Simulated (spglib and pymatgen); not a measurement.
Space group P6₃/mmc (No. 194); a = 7.4012 Å, b = 7.4012 Å, c = 5.9238 Å, α = 90.00°, β = 90.00°, γ = 120.00°

```csv
atom,site,symmetry,x,y,z
Cs,2d,-6m2,0.6667,0.3333,0.2500
Ti,2a,-3m.,0.0000,0.0000,0.0000
Cl,6h,mm2,0.1605,0.3210,0.2500
```

In a 2×2×2 supercell of the conventional cell, repeated periodically, the Ti atom at (0.0000, 0.0000, 0.0000) of the first cell is removed; no atom relaxes.

**Question.** Which space group has the crystal after this change?

**Answer.** Trigonal, point group -3m (order 12, from 24), Pearson symbol hP79. (No energy is implied.) Sites in one of the equivalent settings:

Space group P-3m1 (No. 164); a = b = 14.802 Å, c = 11.848 Å, α = β = 90.00°, γ = 120.00°

```tsv
atom	site	symmetry	x	y	z
Cs	6i	.m.	0.3333	0.1667	0.1250
Cs	6i	.m.	0.1667	0.3333	0.3750
Cs	2d	3m.	0.3333	0.6667	0.1250
Cs	2d	3m.	0.6667	0.3333	0.3750
Ti	2c	3m.	0.0000	0.0000	0.2500
Ti	6i	.m.	0.5000	0.5000	0.2500
Ti	1b	-3m.	0.0000	0.0000	0.5000
Ti	3e	.2/m.	0.0000	0.5000	0.0000
Ti	3f	.2/m.	0.5000	0.5000	0.5000
Cl	12j	1	0.4198	0.0802	0.3750
Cl	12j	1	0.0802	0.4198	0.1250
Cl	6i	.m.	0.1605	0.5802	0.3750
Cl	6i	.m.	0.5802	0.1605	0.1250
Cl	6i	.m.	0.1605	0.0802	0.3750
Cl	6i	.m.	0.0802	0.1605	0.1250
```

Structure: Materials Project mp-28283, relaxed with DFT. By spglib and pymatgen, symprec 0.01 Å.
